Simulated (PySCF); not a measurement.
Gas-phase reaction: 4 C2H6 ⇌ C3H4 (propyne) + 5 CH4

Computed with PySCF (xtb for GFN2) and rigid-rotor harmonic-oscillator thermochemistry at 1 bar. Table values come from the NASA 1993 polynomials. † marks an energy on the PBE0/def2-TZVP geometry and frequencies; other levels use their own. CCSD(T) freezes the core. 6-31G* has spherical d functions here. All species are closed-shell singlets. B3LYP is the form with VWN-RPA correlation. CCSD(T) isn't extrapolated to the basis-set limit; its ΔH°(298 K) is 173.7 kJ in def2-SVP and 153.4 kJ in def2-TZVPP. The harmonic model lacks anharmonicity and excited electronic states, which grow with temperature; levels with a mode under 35 cm⁻¹ are left out. Internal rotation in C2H6 is treated as a harmonic vibration of one conformer, which makes the entropy rough.

ΔH° and ΔS° at 298 K: table 147 kJ, 263 J/K; B3LYP/def2-TZVP† 131 kJ, 267 J/K; BLYP/def2-TZVP† 101 kJ, 267 J/K; CCSD(T)/def2-TZVPP† 153 kJ, 267 J/K; GFN2-xTB 196 kJ, 269 J/K; HF/6-31G* 161 kJ, 267 J/K.

Question: With the heat capacities included, give log10 K at 800, 1200, 1400, 1800, 2000 K for each.

Answer: 
```tsv
T (K)	table	B3LYP/def2-TZVP†	BLYP/def2-TZVP†	CCSD(T)/def2-TZVPP†	GFN2-xTB	HF/6-31G*
800	4.4	5.7	7.6	4.2	1.5	3.7
1200	7.6	8.5	9.8	7.5	5.7	7.2
1400	8.5	9.2	10.3	8.4	6.9	8.1
1800	9.7	10.1	11.0	9.5	8.4	9.3
2000	10.2	10.4	11.2	9.8	8.8	9.7
```
Ten kJ in ΔG° is worth 0.65 decades in K at 800 K and 0.26 at 2000 K. Holding ΔH° and ΔS° at their 298 K values would give 9.9 (table), 10.5 (B3LYP/def2-TZVP†), 11.3 (BLYP/def2-TZVP†) at 2000 K.
